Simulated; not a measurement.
# How many bands does the GW gap of Na2ZnCdCl6 (perovskite-derived) (P4/mmm) need?

Aim: see how the G0W0 gap of Na2ZnCdCl6 (perovskite-derived) (P4/mmm) on PBEsol moves with empty bands and screening cutoff, and what each rung costs.

Calculated with an electronic-structure code; G0W0 on PBEsol, plane waves, PAW.

## Step 1: Starting point

It takes space group P4/mmm (No. 123, tetragonal). Conventional cell: a = 4.961 Å, b = 4.961 Å, c = 9.827 Å, α = 90.00°, β = 90.00°, γ = 90.00°. Na has 8 Cl at 3.23 to 3.52 Å nearest. Nearest to Cd lie 6 Cl at 2.48 to 2.61 Å. Nearest to Zn lie 6 Cl at 2.30 to 2.48 Å. Cl has 1 Zn at 2.30 Å and 1 Cd at 2.61 Å and 4 Na at 3.52 Å nearest. Nearest to Cl lie 2 Cd at 2.48 Å. Nearest to Cl lie 2 Zn at 2.48 Å and 4 Na at 3.23 Å. It derives from NaCdCl3. Farther neighbours and most contacts between anions are not listed.

The structure was relaxed with PBEsol-D3(BJ). The runs that relaxed it are not among those shown. The default PAW set here is soft_2. Its files were made with PBE.

## Step 2: 182 empty bands, screening to 48 eV

Now the one-shot GW correction: screening in the RPA, then the self-energy of the levels asked for.

Input file input.yaml:

```yaml
crystal:
  lattice:
    - [4.9605497837, 0.0, 0.0]
    - [0.0, 4.9605497837, 0.0]
    - [0.0, 0.0, 9.8274755719]
  atoms:
    - { symbol: Na, position: [0.0, 0.0, 0.7103604531] }
    - { symbol: Na, position: [0.0, 0.0, 0.2896395469] }
    - { symbol: Cd, position: [0.5, 0.5, 0.0] }
    - { symbol: Zn, position: [0.5, 0.5, 0.5] }
    - { symbol: Cl, position: [0.5, 0.5, 0.7339373585] }
    - { symbol: Cl, position: [0.5, 0.5, 0.2660626415] }
    - { symbol: Cl, position: [0.5, 0.0, 0.0] }
    - { symbol: Cl, position: [0.5, 0.0, 0.5] }
    - { symbol: Cl, position: [0.0, 0.5, 0.0] }
    - { symbol: Cl, position: [0.0, 0.5, 0.5] }
kpoints:
  mp_grid: { grid: [4, 4, 2] }
hamiltonian:
  xc: pbesol
scf:
  occupations: { method: fixed }
gw:
  n_empty_bands: 182
  ecut_chi: 48
  qp_bands: [v3, c3]
  qp_kpoints: band_edges
  screening: { model: contour_deformation }
```

The run is started by

```bash
$ dft run input.yaml --threads 4 --pin off --max-ram 17510MiB --backend cpu --events-out ev --progress --plain --runs-dir out
```

Numbers of over 12 decimals in the logs are rounded to 6 here.

What it wrote:

```text
Engine: dft, aarch64-unknown-linux-gnu
Pseudopotentials: kind: paw
Pseudopotential: Na, paw, valence charge 9, recommended cutoff 420 eV (normal), Na.paw
Pseudopotential: Cd, paw, valence charge 20, recommended cutoff 420 eV (normal), Cd.paw
Pseudopotential: Zn, paw, valence charge 12, recommended cutoff 420 eV (normal), Zn.paw
Pseudopotential: Cl, paw, valence charge 7, recommended cutoff 420 eV (normal), Cl.paw
Functional definition: PBEsol
  exchange = pbesol_x
  correlation = pbesol_c
Crystal: 10 atoms, lattice volume = 241.825 Å³
Basis set: ecut = 420 eV, 4741 PW (Γ)
Bands: 56, of which v1, the nominal top of the filled ones, is band 46 counted from 1 (45 counted from 0)
Symmetry: 16 space group operations
Space group: P4/mmm (ITA 123), of the structure as read, at distance tolerance 6.2e-5 Å
k-points: 12 of 32
Non-local potential: Na, projectors of the file, l = 0: 3, l = 1: 2, l = 2: 1
Non-local potential: Cd, projectors of the file, l = 0: 3, l = 1: 2, l = 2: 2, l = 3: 1
Non-local potential: Zn, projectors of the file, l = 0: 2, l = 1: 2, l = 2: 3, l = 3: 1
Non-local potential: Cl, projectors of the file, l = 0: 2, l = 1: 2, l = 2: 2
PAW form: soft (Blöchl's): semilocal exchange-correlation on the pseudo side does not see the compensation charge
PAW frozen core: Na, regenerated for the run's functional, and the local potential with it (the file was generated under x = pbe(κ = 0.804, μ = 0.219515), c = pbe(β = 0.066725))
PAW frozen core: Cd, regenerated for the run's functional, and the local potential with it (the file was generated under x = pbe(κ = 0.804, μ = 0.219515), c = pbe(β = 0.066725))
PAW frozen core: Zn, regenerated for the run's functional, and the local potential with it (the file was generated under x = pbe(κ = 0.804, μ = 0.219515), c = pbe(β = 0.066725))
PAW frozen core: Cl, regenerated for the run's functional, and the local potential with it (the file was generated under x = pbe(κ = 0.804, μ = 0.219515), c = pbe(β = 0.066725))
PAW one-centre angular grid: Na, 110 points (default); XC on 64 Gauss nodes
PAW one-centre angular grid: Cd, 590 points (default); XC on 64 Gauss nodes
PAW one-centre angular grid: Zn, 590 points (default); XC on 64 Gauss nodes
PAW one-centre angular grid: Cl, 110 points (default); XC on 64 Gauss nodes
Initial density: superposition of atomic densities (neutral atoms: chi_scale 0, normalization atom), corrected by the library's trained network
Initial wavefunctions: pseudopotential atomic-orbital guess
Functional: x = pbesol(κ = 0.804, μ = 0.123457), c = pbesol(β = 0.046)
SCF iter   1: F=—  HF=-20793.845131 eV  |F-HF|=—  |Δ(HF+E_count)|=         —  Δρ=4.36e-3  dr2=5.48e-2  ethr=1.77e-3  ⟨swp⟩=4.9  Hψ=2156  notcnv=0  defer=87
preconditioner: auto → Resta (q_TF=auto, 2.322 Å⁻¹)  ε∞=3.2  [insulator: Δε(μ)=1.335 eV  Ē_g=14.482 eV  n_scr=54 (ndim 8)  ℏωp=21.4 eV  f_vac=0.152  ε∞_Penn≈3.2]
SCF iter   2: F=—  HF=-20793.830717 eV  |F-HF|=—  |Δ(HF+E_count)|=   1.44e-2  Δρ=1.59e-3  dr2=8.43e-3  ethr=5.96e-5  ⟨swp⟩=2.0  Hψ=1080  notcnv=0  defer=95
SCF iter   3: F=—  HF=-20793.829221 eV  |F-HF|=—  |Δ(HF+E_count)|=   1.50e-3  Δρ=8.26e-4  dr2=1.13e-3  ethr=9.16e-6  ⟨swp⟩=2.3  Hψ=1034  notcnv=0  defer=95
SCF iter   4: F=—  HF=-20793.828903 eV  |F-HF|=—  |Δ(HF+E_count)|=   3.18e-4  Δρ=2.94e-4  dr2=1.89e-4  ethr=1.23e-6  ⟨swp⟩=2.0  Hψ=907  notcnv=0  defer=95
SCF iter   5: F=—  HF=-20793.828935 eV  |F-HF|=—  |Δ(HF+E_count)|=   3.23e-5  Δρ=6.79e-5  dr2=2.52e-5  ethr=2.06e-7  ⟨swp⟩=2.0  Hψ=874  notcnv=0  defer=84
SCF iter   6: F=—  HF=-20793.828943 eV  |F-HF|=—  |Δ(HF+E_count)|=   7.96e-6  Δρ=2.58e-5  dr2=2.52e-6  ethr=2.74e-8  ⟨swp⟩=2.0  Hψ=1084  notcnv=0  defer=63
SCF iter   7: F=—  HF=-20793.828944 eV  |F-HF|=—  |Δ(HF+E_count)|=   9.90e-7  Δρ=9.09e-6  dr2=2.65e-7  ethr=2.74e-9  ⟨swp⟩=2.1  Hψ=1085  notcnv=0  defer=66
SCF iter   8: F=-20793.828944 eV  HF=-20793.828944 eV  |F-HF|=8.05e-9  |Δ(HF+E_count)|=   7.68e-8  Δρ=4.02e-6  dr2=2.90e-8  ethr=1.09e-10  ⟨swp⟩=13.3  Hψ=2878  notcnv=0
SCF 1 converged in 8 iterations: F = -20793.828944 eV  dr2 = 2.90e-8
  greatest PAW one-centre occupation: 1.000 electrons in one spin orbital (limit 2), on the Cd atom at site 2 (counted from 0), in its partial waves of l = 0
NSCF: frozen V_eff on 12 k-points
G₀W₀ screening: q 1/12
[... further progress lines ...]
SCF converged after 8 iterations
Free energy (F): -20793.828944 eV
Harris-Foulkes:  -20793.828944 eV  (|F-HF|=8.05e-9)
Internal energy: -20793.828944 eV  (E = F + TS)
E sigma→0 (E₀):  -20793.828944 eV
Fermi energy:    3.292437 eV
--- Per-component energies (eV) ---
  E_band       = -1133.708539
  E_kinetic    = 1845.941990
  E_local      = -10919.400903  (includes V_loc(G=0)·N_el)
  E_nonlocal   = 1063.832556
  E_hartree    = 4492.154901
  E_xc         = -1023.038845
  E_vxc        = -1100.272771  (∫ρ·V_xc dr)
  E_paw        = -10168.874098  (= ΣΔE_a)
  E_vpaw       = -1008.131917  (= ΣTr[D̂ρ^β])
  E_aug_tail   = 0.000151  (compensation charges beyond the density's cutoff)
  E_ewald      = -6086.163992
  E_core_change = 1.719295  (= ΣΔE_core)
  E_smearing   = -0.000000  (= −TS)
  E_closure    = 0.000000  (closes the sum)
  Σ components = -20793.828944   (vs F -20793.828944, Δ=0.00e0)
--- Band table (eV; the first three rows and the last of 12) ---
  k-point 0: bands = [... 42 lower, 1.9536, 1.9536, 2.1007, 2.1007, 4.6576, 6.7046, 7.7198, 8.7657, ... 6 higher]
  k-point 1: bands = [... 42 lower, 1.8925, 1.8925, 2.0963, 2.0963, 5.8321, 5.9940, 7.2493, 7.6512, ... 6 higher]
  k-point 2: bands = [... 42 lower, 1.9334, 2.0009, 2.1989, 2.2171, 5.8900, 7.4142, 8.2256, 8.9334, ... 6 higher]
  k-point 11: bands = [... 42 lower, 2.2615, 2.3659, 2.7712, 3.2924, 8.0602, 8.3021, 9.0176, 9.2710, ... 6 higher]
--- G₀W₀: contour deformation, 7 samples at zero and on the imaginary axis and 2 off it, 32 q-points, 182 empty bands' worth ---
  eigenvalues of the whole cell's RPA ε∞ on this k-mesh (on a slab, of 1 + 4πα/V) = 3.1874, 3.2503, 3.2503; static W/v taken at q = 0 is 0.309687
  gw.qp_kpoints: band_edges: 7 of 12 stored k-points solved, in 2 passes; an edge of the gap read off the rows below is read off those points alone
    valence top: of the k-points left out ik 4 came nearest to being solved in a further pass, in band 46 (counted from 1, as in the quasiparticle table): it holds the edge there only if its correction is more favourable than any solved in that band by at least 0.521 eV; those differ by 0.385 eV
    conduction bottom: of the k-points left out ik 3 came nearest to being solved in a further pass, in band 47 (counted from 1, as in the quasiparticle table): it holds the edge there only if its correction is more favourable than any solved in that band by at least 1.351 eV; those differ by 0.718 eV
    ik  band        ε_KS         Σx   Σc(E_QP)       V_xc       Z   E_QP_lin       E_QP  E_QP is
     0    44      1.9536   -20.9024     3.3074   -16.6178  0.7739     0.9592     0.9765  root
     0    45      2.1007   -20.9359     3.3672   -16.5976  0.7705     1.1113     1.1297  root
     0    46      2.1007   -20.9359     3.3672   -16.5976  0.7705     1.1113     1.1297  root
     0    47      4.6576   -10.2398    -3.2284   -14.8494  0.8212     6.0586     6.0387  root
     0    48      6.7046    -3.7891    -3.0803    -7.6066  0.8487     7.4479     7.4418  root
     0    49      7.7198   -12.4615    -3.4657   -17.4157  0.7968     9.2480     9.2083  root
     1    44      1.8925   -20.9603     3.2933   -16.6884  0.7748     0.8968     0.9140  root
     1    45      2.0963   -20.9428     3.3889   -16.5717  0.7700     1.0952     1.1142  root
     1    46      2.0963   -20.9428     3.3889   -16.5717  0.7700     1.0952     1.1142  root
     1    47      5.8321   -10.8625    -3.2604   -15.5070  0.8168     7.2397     7.2161  root
     1    48      5.9940   -10.7538    -3.1432   -15.2954  0.8116     7.4171     7.3925  root
     1    49      7.2493    -4.9327    -3.1339    -8.9137  0.8417     8.1046     8.0963  root
     2    44      2.0009   -21.0879     3.4003   -16.6897  0.7704     0.9834     1.0030  root
     2    45      2.1989   -23.4851     3.2852   -19.2261  0.7788     1.2089     1.2252  root
     2    46      2.2171   -21.1767     3.3781   -16.7688  0.7738     1.1678     1.1873  root
     2    47      5.8900   -10.8691    -3.1722   -15.4407  0.8138     7.3138     7.2894  root
     2    48      7.4142    -4.6715    -3.0887    -8.5736  0.8420     8.2355     8.2277  root
     2    49      8.2256   -11.4707    -3.6868   -16.6805  0.7952     9.7935     9.7486  root
     7    44      2.2365   -21.6552     3.3593   -17.2909  0.7742     1.2134     1.2316  root
     7    45      2.3418   -22.6869     3.3316   -18.3473  0.7768     1.3164     1.3339  root
     7    46      2.4885   -21.9368     3.2882   -17.7456  0.7761     1.5712     1.5856  root
     7    47      6.9556    -9.4441    -3.5081   -14.4305  0.8102     8.4664     8.4339  root
     7    48      7.3418   -10.2517    -3.6206   -15.3415  0.8087     8.8474     8.8110  root
     7    49      8.2844    -5.1034    -3.1773    -9.2263  0.8361     9.2417     9.2300  root
[...]
10    48      8.9746    -6.8654    -3.6549   -11.7913  0.8178    10.2680    10.2456  root
    10    49      8.9746    -6.8654    -3.6549   -11.7913  0.8178    10.2680    10.2456  root
    11    44      2.3659   -26.9388     3.4657   -22.3073  0.7821     1.1788     1.2002  root
    11    45      2.7712   -21.5056     3.3674   -17.1749  0.7746     1.7914     1.8079  root
    11    46      3.2924   -25.4784     2.9871   -21.8466  0.7929     2.6423     2.6477  root
    11    47      8.0602    -3.5694    -3.1353    -7.6362  0.8446     9.0024     8.9918  root
    11    48      8.3021    -3.3086    -3.0774    -7.2124  0.8454     9.1371     9.1284  root
    11    49      9.0176    -9.7559    -3.8304   -15.0873  0.7968    10.5650    10.5186  root
```

Run time: 82 s. Hardware: 4 threads of Arm Neoverse V1, shared host; peak memory 1.2 GiB.

Reading the cycles: dr2 is the Hartree energy of the density residual (eV), the measure of convergence; HF is the Harris–Foulkes estimate of the energy, which meets the free energy F at convergence.

Numbers from this step:

| Property | Result |
| --- | --- |
| bands summed | 228 |
| RPA ε∞ on this mesh (eigenvalues) | 3.187, 3.250, 3.250 |
| plane waves in the screening matrix | 175 |
| q-points in the mesh | 32 |
| G0W0 gap on the mesh | 3.391 eV |
| k of the valence top | -0.5, -0.5, 0 |
| k of the conduction bottom | 0, 0, 0 |
| starting gap on the mesh | 1.365 eV |
| Z at the valence top | 0.7929 |
| Z at the conduction bottom | 0.8212 |
| least direct G0W0 gap on the computed points | 4.909 eV |

The gap on the mesh goes from 1.37 eV to 3.39 eV, a correction of +2.03 eV. Between the two edge states, bare exchange in place of the xc potential would open the gap by 8.24 eV, and correlation takes back 6.22 eV.

## Step 3: 721 empty bands, screening to 120 eV

Another rung: the empty bands reach about as high as the screening cutoff, so the two stay in balance.

input.yaml, as its differences from that of step 2:

```diff
@@ -23,4 +23,4 @@
 gw:
-  n_empty_bands: 182
-  ecut_chi: 48
+  n_empty_bands: 721
+  ecut_chi: 120.0
   qp_bands: [v3, c3]
```

What it wrote:

```text
[...]
Crystal: 10 atoms, lattice volume = 241.825 Å³
Basis set: ecut = 420 eV, 4741 PW (Γ)
Bands: 56, of which v1, the nominal top of the filled ones, is band 46 counted from 1 (45 counted from 0)
Symmetry: 16 space group operations
[...]
k-points: 12 of 32
[...]
SCF iter   1: F=—  HF=-20793.845131 eV  |F-HF|=—  |Δ(HF+E_count)|=         —  Δρ=4.36e-3  dr2=5.48e-2  ethr=1.77e-3  ⟨swp⟩=4.9  Hψ=2156  notcnv=0  defer=87
[...]
SCF iter   8: F=-20793.828944 eV  HF=-20793.828944 eV  |F-HF|=8.05e-9  |Δ(HF+E_count)|=   7.68e-8  Δρ=4.02e-6  dr2=2.90e-8  ethr=1.09e-10  ⟨swp⟩=13.3  Hψ=2878  notcnv=0
SCF 1 converged in 8 iterations: F = -20793.828944 eV  dr2 = 2.90e-8
[...]
NSCF: frozen V_eff on 12 k-points
G₀W₀ screening: q 1/12
[... further progress lines ...]
SCF converged after 8 iterations
Free energy (F): -20793.828944 eV
[...]
Internal energy: -20793.828944 eV  (E = F + TS)
E sigma→0 (E₀):  -20793.828944 eV
Fermi energy:    3.292437 eV
[...]
--- Band table (eV; the first three rows and the last of 12) ---
  k-point 0: bands = [... 42 lower, 1.9536, 1.9536, 2.1007, 2.1007, 4.6576, 6.7046, 7.7198, 8.7657, ... 6 higher]
  k-point 1: bands = [... 42 lower, 1.8925, 1.8925, 2.0963, 2.0963, 5.8321, 5.9940, 7.2493, 7.6512, ... 6 higher]
  k-point 2: bands = [... 42 lower, 1.9334, 2.0009, 2.1989, 2.2171, 5.8900, 7.4142, 8.2256, 8.9334, ... 6 higher]
  k-point 11: bands = [... 42 lower, 2.2615, 2.3659, 2.7712, 3.2924, 8.0602, 8.3021, 9.0176, 9.2710, ... 6 higher]
[...]
0    44      1.9536   -20.9024     2.9175   -16.6178  0.7656     0.5509     0.5865  root
     0    45      2.1007   -20.9359     2.9794   -16.5976  0.7622     0.7039     0.7419  root
     0    46      2.1007   -20.9359     2.9794   -16.5976  0.7622     0.7039     0.7419  root
     0    47      4.6576   -10.2398    -3.6970   -14.8494  0.8164     5.5777     5.5702  root
     0    48      6.7046    -3.7891    -3.2026    -7.6066  0.8476     7.3235     7.3195  root
     0    49      7.7198   -12.4615    -3.9598   -17.4157  0.7905     8.7317     8.7141  root
     1    44      1.8925   -20.9603     2.9090   -16.6884  0.7665     0.4945     0.5296  root
     1    45      2.0963   -20.9428     3.0033   -16.5717  0.7617     0.6896     0.7285  root
[...]
11    46      3.2924   -25.4784     2.6213   -21.8466  0.7822     2.2679     2.2819  root
    11    47      8.0602    -3.5694    -3.2960    -7.6362  0.8441     8.8380     8.8310  root
    11    48      8.3021    -3.3086    -3.2245    -7.2124  0.8447     8.9869     8.9813  root
    11    49      9.0176    -9.7559    -4.3059   -15.0873  0.7925    10.0625    10.0430  root
```

The job ended after 16 min (4 threads; peak memory 4.5 GiB).

This step gave:

```yaml
bands_summed: 767
rpa_eps_infinity_on_this_mesh_eigenvalues: 3.191, 3.250, 3.250
plane_waves_in_the_screening_matrix: 733
q_points_in_the_mesh: 32
g0w0_gap_on_the_mesh: 3.288 eV
k_of_the_valence_top: -0.5, -0.5, -0.5
k_of_the_conduction_bottom: 0, 0, 0
starting_gap_on_the_mesh: 1.365 eV
z_at_the_valence_top: 0.7822
z_at_the_conduction_bottom: 0.8164
least_direct_g0w0_gap_on_the_computed_points: 4.828 eV
```

Against the run with 4×4×2 mesh, 182 empty bands, screening to 48 eV, the gap moves by −0.10 eV.

## Step 4: Convergence and cost

Times are wall times on 4 threads of Arm Neoverse V1, shared host, good to a factor of about two.

| mesh | files | frequency | bands summed | cutoff (eV) | start (eV) | G0W0 (eV) | time | host memory (GiB) |
| --- | --- | --- | --- | --- | --- | --- | --- | --- |
| 4×4×2 | default PAW | contour deformation | 228 | 48 | 1.365 | 3.391 | 82 s | 1.2 |
| 4×4×2 | default PAW | contour deformation | 767 | 120 | 1.365 | 3.288 | 16 min | 4.5 |

How the two edges are built up, in eV (the quasiparticle level is the starting level plus Σx plus Σc less Vxc):

| run | edge | start | Σx | Σc | Vxc | Z | QP |
| --- | --- | --- | --- | --- | --- | --- | --- |
| 228 bands | valence top | 3.29 | -25.48 | 2.99 | -21.85 | 0.79 | 2.65 |
| 228 bands | conduction bottom | 4.66 | -10.24 | -3.23 | -14.85 | 0.82 | 6.04 |
| 767 bands | valence top | 3.29 | -25.48 | 2.62 | -21.85 | 0.78 | 2.28 |
| 767 bands | conduction bottom | 4.66 | -10.24 | -3.70 | -14.85 | 0.82 | 5.57 |

## Step 5: What came out

- 228 bands, 48 eV: 3.391 eV
- 767 bands, 120 eV: 3.288 eV
- mesh and start: 4×4×2, PBEsol

What this shows: From 228 to 767 bands the gap moves by −0.10 eV while the time grows 12-fold. Σc changes by −0.37 eV at the valence top and −0.47 eV at the conduction bottom, so the levels themselves move more than the gap between them. The states at the edges change along the series or lie close to crossing, so no limit is drawn from it. A d shell, filled or nearly so, lies near the gap. One-shot GW converges very slowly in bands there, not always from below, and on a semilocal start the gap tends to come out low; starts rich in exact exchange can overshoot instead. The many-body steps are scalar-relativistic: spin-orbit coupling is not in them.

[Paths, hosts, dates, memory and timing lines, banners, echoed tables and standing remarks are left out of the program output.]

[Logs are printed without paths, hosts, clocks, repeated set-up lines and the standing remarks that a program may print on its own settings, such as how far it seeks lower states.]

[Runs of the session that timed out or met a known fault of the program may be left out.]

[Cells called generated may have been cut or substituted from an entry of the Crystallography Open Database or the Materials Project.]

[Hosts, paths, dates, database ids (printed as entryN), source tags and the programs' standing remarks are cut or masked in the printed files.]
